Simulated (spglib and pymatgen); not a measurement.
Space group Pnma (No. 62); a = 6.332 Å, b = 3.710 Å, c = 7.271 Å, α = β = γ = 90.00°

| atom | site | symmetry | x | y | z |
|---|---|---|---|---|---|
| Nb | 4c | .m. | 0.0171 | 0.2500 | 0.1635 |
| Ni | 4c | .m. | 0.1602 | 0.2500 | 0.5743 |
| As | 4c | .m. | 0.2099 | 0.7500 | 0.3811 |

Do the factor-group analysis of the Γ-point phonons.

Point group mmm, 12 atoms in the primitive cell, 36 modes. Γ = 6Ag + 3B1g + 6B2g + 3B3g + 3Au + 6B1u + 3B2u + 6B3u. Acoustic: B1u + B2u + B3u. IR active: 5B1u + 2B2u + 5B3u. Raman active: 6Ag + 3B1g + 6B2g + 3B3g. Silent: 3Au. (Labels as in phonopy's character tables, standard setting.)

Coordinates from mp-1103243 of the Materials Project (computed, not measured). (spglib and pymatgen; tolerance 0.01 Å.)
